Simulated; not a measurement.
# OH on Ta(110): change of the work function, part 4 of 5

Aim: the work function of Ta(110) at several coverages of OH (top site), and the dipole that each adsorbate carries.

Plane-wave DFT, PBE, built-in PAW (the session's first sound run).

So far, work function, upper face (eV): step 2 (the clean slab) 4.76; step 3 (the covered slab, k-mesh 6×6×1, coverage 0.25 ML) 3.14; step 4 (the covered slab, k-mesh 6×6×1, coverage 0.5 ML) 2.10; step 5 (the covered slab, k-mesh 11×11×1, coverage 1 ML) 1.61; step 7 (the slab at 0.25 ML, atoms frozen) 3.14.

**8. The substrate of the 0.25 ML cell alone**

System of this step: OH/Ta(110), substrate alone, atoms held. The cell holds 16 atoms: 16 Ta. Cell: a = 5.733 Å, b = 5.733 Å, c = 28.275 Å, α = 90.0°, β = 90.0°, γ = 70.5°. Vacuum lies along c.

The second part, atoms unmoved.

The input, input.yaml:

```yaml
crystal:
  lattice:
    - [4.6810468914, -3.31, 0.0]
    - [4.6810468914, 3.31, 0.0]
    - [0.0, 0.0, 28.2749235356]
  atoms:
    - { symbol: Ta, position: [0.0, 0.0, 0.3183032481] }
    - { symbol: Ta, position: [0.25, 0.25, 0.4010806053] }
    - { symbol: Ta, position: [0.0005471513, 0.0005471513, 0.483378178] }
    - { symbol: Ta, position: [0.25, 0.25, 0.5776278187] }
    - { symbol: Ta, position: [0.0, 0.5, 0.3183032481] }
    - { symbol: Ta, position: [0.25, 0.75, 0.4010806053] }
    - { symbol: Ta, position: [-0.0009818664, 0.5009818664, 0.4848162412] }
    - { symbol: Ta, position: [0.25, 0.75, 0.5615209373] }
    - { symbol: Ta, position: [0.5, 0.0, 0.3183032481] }
    - { symbol: Ta, position: [0.75, 0.25, 0.4010806053] }
    - { symbol: Ta, position: [0.5009818664, -0.0009818664, 0.4848162412] }
    - { symbol: Ta, position: [0.75, 0.25, 0.5615209373] }
    - { symbol: Ta, position: [0.5, 0.5, 0.3183032481] }
    - { symbol: Ta, position: [0.75, 0.75, 0.4010806053] }
    - { symbol: Ta, position: [0.4994528487, 0.4994528487, 0.483378178] }
    - { symbol: Ta, position: [0.75, 0.75, 0.5620820333] }
kpoints:
  mp_grid: { grid: [6, 6, 1] }
hamiltonian:
  xc: pbe
scf:
  occupations: { method: fermi_dirac, width: 0.1 }
  convergence: { dr2_threshold: 1.0e-08 }
efield:
  axis: 3
  dipole_correction: true
  ramp_position: 0.97
  ramp_width: 0.06
output:
  write_potential: true
  write_density: true
  volumetric_format: npy
```

Started as:

```console
dft run input.yaml --threads 4 --pin off --max-ram 6144MiB --backend cpu --events-out ev --progress --plain --runs-dir out
```

Numbers of over 12 decimals in the logs are rounded to 6 here.

Output:

```text
[...]
Crystal: 16 atoms, lattice volume = 876.198 Å³
Basis set: ecut = 420 eV, 17179 PW (Γ)
Bands: 125, of which v1, the nominal top of the filled ones, is band 104 counted from 1 (103 counted from 0)
Symmetry: 4 space group operations
[...]
k-points: 13 of 36
[...]
SCF iter   1: F=—  HF=-158906.781220 eV  |F-HF|=—  |Δ(HF+E_count)|=         —  Δρ=5.09e-3  dr2=4.62e0  ethr=1.77e-3  p=0.040 e·Å  D=8.25e-3 V/Å  ΔV_dip=-0.23 eV  dr2_dipole=3.05e-1  V_vac-E_F(+/−)=4.77/5.00 eV  ⟨swp⟩=10.5  Hψ=8391  notcnv=0
[...]
SCF iter   9: F=-158906.648630 eV  HF=-158906.648630 eV  |F-HF|=1.14e-9  |Δ(HF+E_count)|=   4.37e-8  Δρ=5.08e-7  dr2=6.10e-9  ethr=4.81e-12  p=0.052 e·Å  D=1.07e-2 V/Å  ΔV_dip=-0.30 eV  dr2_dipole=1.37e-12  V_vac-E_F(+/−)=4.50/4.80 eV  ⟨swp⟩=12.3  Hψ=5185  notcnv=0
SCF 1 converged in 9 iterations: F = -158906.648630 eV  dr2 = 6.10e-9
[...]
SCF converged after 9 iterations
Free energy (F): -158906.648630 eV
[...]
Internal energy: -158905.904817 eV  (E = F + TS)
E sigma→0 (E₀):  -158906.276724 eV
Entropy (-TS):   -0.743813 eV (-46.488 meV/atom)
Fermi energy:    3.196283 eV
Dipole field:    D = 0.010653 V/Å  (p = 0.051585 e·Å, saw-weighted, corrected)
Work function:   Φ+ = 4.5036 eV   Φ− = 4.8048 eV
[...]
--- Band table (eV; the first three rows and the last of 13) ---
  k-point 0: bands = [... 100 lower, 3.1171, 3.3349, 3.5242, 3.5781, 3.7108, 4.1011, 4.2306, 4.3837, ... 17 higher]
  k-point 1: bands = [... 100 lower, 3.0936, 3.1631, 3.3139, 3.5126, 3.7483, 3.8115, 3.8754, 3.9562, ... 17 higher]
  k-point 2: bands = [... 100 lower, 2.8821, 2.8927, 3.0633, 3.1009, 3.1335, 3.1796, 3.2191, 3.3012, ... 17 higher]
  k-point 12: bands = [... 100 lower, 3.1407, 3.2639, 3.2721, 3.2775, 3.3541, 3.3612, 3.5033, 3.5286, ... 17 higher]
```

It took 48 s on 4 threads of Arm Neoverse V2, shared host; peak memory 2.9 GiB.

Numbers from this step:

```
energy at zero smearing        : -158906.2767 eV
work function, upper face      : 4.504 eV
work function, lower face      : 4.805 eV
dipole along the normal        : 0.05159 e·Å
step between the vacuum levels : -0.3012 eV
```

The work function of the upper face is 4.50 eV.

**9. The adsorbate layer of the 0.25 ML cell alone**

System of this step: OH/Ta(110), adsorbate layer alone, atoms held. The cell holds 2 atoms: 1 O and 1 H. Its edges and angles: a = 5.733 Å, b = 5.733 Å, c = 28.275 Å, α = 90.0°, β = 90.0°, γ = 70.5°. Vacuum lies along c.

The third part; a free layer of atoms may carry a moment, so spin is on.

input.yaml, the sections that differ from step 8:

```yaml
crystal:
  lattice:
    - [4.6810468914, -3.31, 0.0]
    - [4.6810468914, 3.31, 0.0]
    - [0.0, 0.0, 28.2749235356]
  atoms:
    - { symbol: O, position: [0.25, 0.25, 0.6447316752], spin: 1.0 }
    - { symbol: H, position: [0.25, 0.25, 0.6786998716] }
magnetization:
  spin_polarized: true
# kpoints, hamiltonian, scf, efield, output: as in step 8
```

Output:

```text
[...]
Crystal: 2 atoms, lattice volume = 876.198 Å³
Basis set: ecut = 420 eV, 17179 PW (Γ)
Bands: 8, of which v1, the nominal top of the filled ones, is band 4 counted from 1 (3 counted from 0)
Symmetry: 4 space group operations
k-points: 13 of 36
[...]
Starting moments: Σ|m| = 1 μB on 1 of 2 sites
[...]
SCF iter   1: F=—  HF=-580.559832 eV  |F-HF|=—  |Δ(HF+E_count)|=         —  Δρ=8.80e-3 (↑7.70e-3 ↓8.80e-3)  dr2=1.68e0  dr2_m=1.42e-1  M=1.000 μB ∫|m|=1.031 μB  β_m=1.00  ethr=3.10e-3  p=-0.000 e·Å  D=-4.10e-8 V/Å  ΔV_dip=0.00 eV  dr2_dipole=1.99e-2  V_vac-E_F(+/−)=9.76/9.76 eV  ⟨swp⟩=6.3  Hψ=1848  notcnv=0
[...]
SCF iter   9: F=—  HF=-580.090700 eV  |F-HF|=—  |Δ(HF+E_count)|=   2.91e-4  Δρ=7.87e-6 (↑5.75e-6 ↓7.87e-6)  dr2=2.12e-7  dr2_m=2.84e-7  M=1.000 μB ∫|m|=1.024 μB  β_m=1.20  ethr=3.59e-9  p=0.309 e·Å  D=6.39e-2 V/Å  ΔV_dip=-1.81 eV  dr2_dipole=5.16e-10  V_vac-E_F(+/−)=6.19/8.00 eV  ⟨swp⟩=3.6  Hψ=426  notcnv=0
[...]
spin-set hold released at iteration 9 (settled: charge residual and site-moment steps within their bounds): the magnetisation degrees of freedom join the quasi-Newton model from the next iteration; the mixer history was flushed
SCF iter  10: F=—  HF=-580.090854 eV  |F-HF|=—  |Δ(HF+E_count)|=   1.54e-4  Δρ=1.40e-5 (↑3.68e-6 ↓1.40e-5)  dr2=6.41e-7  dr2_m=3.26e-7  M=1.000 μB ∫|m|=1.024 μB  β_m=1.20  ethr=3.03e-9  p=0.309 e·Å  D=6.39e-2 V/Å  ΔV_dip=-1.81 eV  dr2_dipole=6.43e-11  V_vac-E_F(+/−)=6.19/8.00 eV  ⟨swp⟩=3.0  Hψ=346  notcnv=0  κ⁻¹=1.0e0(r=1)
density mixer auto → broyden: no gap read (density of states about μ 1.52 of a free-electron gas's, 22 screened modes)
SCF iter  11: F=—  HF=-580.090856 eV  |F-HF|=—  |Δ(HF+E_count)|=   1.89e-6  Δρ=1.44e-5 (↑3.71e-6 ↓1.44e-5)  dr2=6.77e-7  dr2_m=3.42e-7  M=1.000 μB ∫|m|=1.024 μB  β_m=1.20  ethr=3.03e-9  p=0.309 e·Å  D=6.39e-2 V/Å  ΔV_dip=-1.81 eV  dr2_dipole=6.28e-11  V_vac-E_F(+/−)=6.19/8.00 eV  ⟨swp⟩=1.0  Hψ=208  notcnv=0  κ⁻¹=4.5e-4(r=2)
[...]
SCF iter  34: F=-580.168550 eV  HF=-580.168550 eV  |F-HF|=5.48e-9  |Δ(HF+E_count)|=   8.21e-8  Δρ=4.95e-7 (↑4.95e-7 ↓4.28e-7)  dr2=1.34e-9  dr2_m=1.49e-10  M=1.000 μB ∫|m|=1.054 μB  ethr=1.43e-10  p=0.309 e·Å  D=6.38e-2 V/Å  ΔV_dip=-1.80 eV  dr2_dipole=7.21e-13  V_vac-E_F(+/−)=5.96/7.76 eV  ⟨swp⟩=3.3  Hψ=983  notcnv=0
SCF 1 converged in 34 iterations: F = -580.168550 eV  dr2 = 1.34e-9
[...]
at 13 of the mixer's solves, the last at iteration 25, it left a direction of its history that read negative out of its fit and stepped the other way along it
[...]
this state was not tested for a lower state beside it, because the mixer in use, unlike msr1, does not test its closes by its own steps (another_mixer; see scf.mixing.algorithm and scf.lower_state_search)
SCF converged after 34 iterations
Magnetization: 1.0000 μB (4.0000 up, 3.0000 down)
Absolute magnetization: 1.0543 μB (∫|ρ↑−ρ↓|, with the PAW one-centre terms)
[...]
Per-site moments (μB) at R_I (Å): [(0.309784, 0.396185), (-0.00439783, 0.396185)]
Free energy (F): -580.168550 eV
[...]
Internal energy: -580.155423 eV  (E = F + TS)
E sigma→0 (E₀):  -580.161987 eV
Entropy (-TS):   -0.013127 eV (-6.563 meV/atom)
Fermi energy:    -7.025623 eV
Dipole field:    D = 0.063823 V/Å  (p = 0.309042 e·Å, saw-weighted, corrected)
Work function:   Φ+ = 5.9589 eV   Φ− = 7.7635 eV
[...]
--- Band table (eV; the first three rows and the last of 26) ---
[...]
```

Elapsed: 13 s, on 4 threads; peak memory 0.96 GiB; 49 s of CPU time.

Numbers from this step:

* energy at zero smearing: -580.1620 eV
* total moment: 1.0000 μB
* site moments: 0.3098, -0.004398 μB
* dipole along the normal: 0.3090 e·Å
* step between the vacuum levels: -1.805 eV

Site moment by atom:

```csv
atom,site moment (μB)
O1,0.310
H2,-0.004
```

The free layer carries a moment of 1.0 μB a cell.

**10. Density difference at 0.25 ML**

This step: plane-wave DFT, PBE, built-in PAW; density difference on adsorption.

The densities of the parts are taken from that of the whole and averaged over planes; the first moment of what is left gives the step in the potential.

This step gave:

* largest charge moved: -0.005503 e/Å²
* potential step from the moved charge: 0.4453 eV

The electron density difference oscillates, so the rows of the table below give means over windows of 1 Å about each position, cut where the curve ends. Its maxima inside the range that stand out by 2 % of the span (Å: e/Å³): 14.4: 8.6e-4, 16.3: 0.00428, 18.3: 0.00965. Its minima: 13.7: -4.6e-4, 15.5: -0.00177, 16.9: -0.0139, 19.3: -0.00198.

Planar mean, whole system less its parts. Table of electron density difference by z; means over each step:

```csv
z (Å),electron density difference (e/Å³)
4,-2.3e-7
5,-1.6e-6
6,-8.5e-6
7,-2.4e-5
8,4.5e-5
9,1.3e-5
10,-2.5e-5
11,-1.6e-5
12,-3.5e-5
13,3.9e-5
14,2.1e-4
15,-3.4e-4
16,0.00178
17,-0.00696
18,0.00616
19,-2.4e-4
20,-5.8e-4
21,-3.0e-5
22,-3.8e-7
```

The electrons moved below z oscillates, so the rows of the table below give means over windows of 1 Å about each position, cut where the curve ends. Its maxima inside the range that stand out by 2 % of the span (Å: e/Å²): 14.9: 4.9e-4, 16.5: 0.00187, 18.7: 0.00158. Its minima: 13.8: -1.5e-4, 15.6: -3.3e-4, 17.4: -0.00550.

Planar mean, whole system less its parts. Electrons moved below z against z; means over each step:

z (Å), electrons moved below z (e/Å²) and a bar from the least value:
```
        4    0.00000 ####################
        5    0.00000 ####################
        6   -0.00001 ####################
        7   -0.00002 ####################
        8   -0.00002 ####################
        9    0.00002 ####################
       10    0.00002 ####################
       11    0.00000 ####################
       12   -0.00003 ###################
       13   -0.00004 ###################
       14   -0.00002 ####################
       15    0.00027 ######################
       16    0.00044 ########################
       17   -0.00230 
       18   -0.00214 #
       19    0.00119 ##############################
       20    0.00017 #####################
       21    0.00001 ####################
       22    0.00000 ####################
```

**11. The same run with other settings**

This step: plane-wave DFT, PBE, built-in PAW.

System of this step: OH/Ta(110). The cell holds 6 atoms: 4 Ta, 1 O and 1 H. Its edges and angles: a = 2.867 Å, b = 2.867 Å, c = 28.275 Å, α = 90.0°, β = 90.0°, γ = 70.5°. Vacuum lies along c.

An input spoilt on purpose, to show how the run answers: it repeats the earlier run at 1 ML with efield.amplitude to 0 and efield.dipole_correction from true to false, and scf.max_iter set to 60.

The input, input.yaml:

```yaml
crystal:
  lattice:
    - [2.3405234457, -1.655, 0.0]
    - [2.3405234457, 1.655, 0.0]
    - [0.0, 0.0, 28.2749235356]
  atoms:
    - { symbol: Ta, position: [0.0, 0.0, 0.3183032481] }
    - { symbol: Ta, position: [0.5, 0.5, 0.4010806053] }
    - { symbol: Ta, position: [0.0, 0.0, 0.4840286351] }
    - { symbol: Ta, position: [0.5, 0.5, 0.5635708799] }
    - { symbol: O, position: [0.5, 0.5, 0.6470370649] }
    - { symbol: H, position: [0.5, 0.5, 0.6816967519] }
kpoints:
  mp_grid: { grid: [11, 11, 1] }
hamiltonian:
  xc: pbe
scf:
  occupations: { method: fermi_dirac, width: 0.1 }
  convergence: { dr2_threshold: 1.0e-08 }
  max_iter: 60
efield:
  axis: 3
  dipole_correction: false
  ramp_position: 0.97
  ramp_width: 0.06
  amplitude: 0
relax:
  f_tol: 0.02
  max_steps: 60
  constraints: [{ sites: [0, 1] }]
output:
  bader: true
  write_potential: true
  write_density: true
  volumetric_format: npy
```

Output:

```text
Error: invalid value for `efield.amplitude`: is zero with dipole_correction: false — the section would apply nothing; set a non-zero amplitude, enable dipole_correction, or remove the block
```

The job ended after 0.02 s (4 threads; peak memory 0.031 GiB).

The run ended with an error.

The program's message: “Error: invalid value for `efield.amplitude`: is zero with dipole_correction: false — the section would apply nothing; set a non-zero amplitude, enable dipole_correction, or remove the block”

The fault put into the input: a field block that applies nothing.

[end of part 4 of 5]

[Logs are printed without paths, hosts, clocks, repeated set-up lines and the standing remarks that a program may print on its own settings, such as how far it seeks lower states.]

[Hosts, paths, dates, database ids (printed as entryN), source tags and the programs' standing remarks are cut or masked in the printed files.]

[Maps of the electrostatic potential energy from the program leave out the sawtooth potential of an applied field or a dipole correction, so their vacuum need not be flat; planar profiles and work functions include it.]
